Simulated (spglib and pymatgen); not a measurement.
Space group P6₃/mcm (No. 193); a = b = 8.9552 Å, c = 6.6471 Å, α = β = 90.00°, γ = 120.00°

| atom | site | symmetry | x | y | z |
|---|---|---|---|---|---|
| Dy | 4d | 3.2 | 0.3333 | 0.6667 | 0.0000 |
| Dy | 6g | m2m | 0.2364 | 0.2364 | 0.7500 |
| Tl | 6g | m2m | 0.4028 | 0.4028 | 0.2500 |

Q: List the strongest reflections for Cu Kα1 radiation (λ = 1.54056 Å).

A: Simulated powder pattern, Cu Kα1, λ = 1.54056 Å (kinematic, ideal powder, no thermal factors, no anomalous dispersion; the 30 strongest lines at most, above 1 %, up to 2θ = 90°):

| 2θ (°) | d (Å) | I/Imax (%) | hkl |
|---|---|---|---|
| 11.40 | 7.755 | 8.1 | (1 0 -1 0) |
| 26.80 | 3.324 | 23 | (0002) |
| 29.21 | 3.055 | 9.2 | (1 0 -1 2) |
| 30.47 | 2.931 | 26 | (2 1 -3 0) |
| 33.38 | 2.682 | 100 | (2 1 -3 1) |
| 33.55 | 2.669 | 67 | (1 1 -2 2) |
| 34.67 | 2.585 | 30 | (3 0 -3 0) |
| 35.55 | 2.523 | 13 | (2 0 -2 2) |
| 41.97 | 2.151 | 6.6 | (3 1 -4 0) |
| 42.58 | 2.122 | 8.9 | (2 2 -4 1) |
| 44.22 | 2.046 | 18 | (3 1 -4 1) |
| 49.02 | 1.857 | 12 | (2 2 -4 2) |
| 51.67 | 1.768 | 30 | (2 1 -3 3) |
| 53.25 | 1.719 | 5.0 | (3 2 -5 1) |
| 54.15 | 1.692 | 6.4 | (4 1 -5 0) |
| 54.77 | 1.675 | 8.8 | (4 0 -4 2) |
| 55.23 | 1.662 | 11 | (0004) |
| 58.82 | 1.569 | 6.7 | (3 2 -5 2) |
| 59.55 | 1.551 | 7.1 | (5 0 -5 0) |
| 59.88 | 1.543 | 7.5 | (3 1 -4 3) |
| 63.41 | 1.466 | 6.9 | (4 2 -6 0) |
| 63.87 | 1.456 | 9.7 | (3 3 -6 1) |
| 64.39 | 1.446 | 6.2 | (2 1 -3 4) |
| 66.46 | 1.406 | 21 | (5 0 -5 2) |
| 66.88 | 1.398 | 9.2 | (3 0 -3 4) |
| 68.91 | 1.362 | 6.2 | (3 3 -6 2) |
| 76.96 | 1.238 | 5.7 | (3 3 -6 3) |
| 79.02 | 1.211 | 8.7 | (2 1 -3 5) |
| 85.58 | 1.134 | 5.4 | (5 0 -5 4) |
| 88.98 | 1.099 | 5.8 | (4 2 -6 4) |

Structure: Materials Project mp-1181553, relaxed with DFT. Analysis: spglib and pymatgen, 0.01 Å.
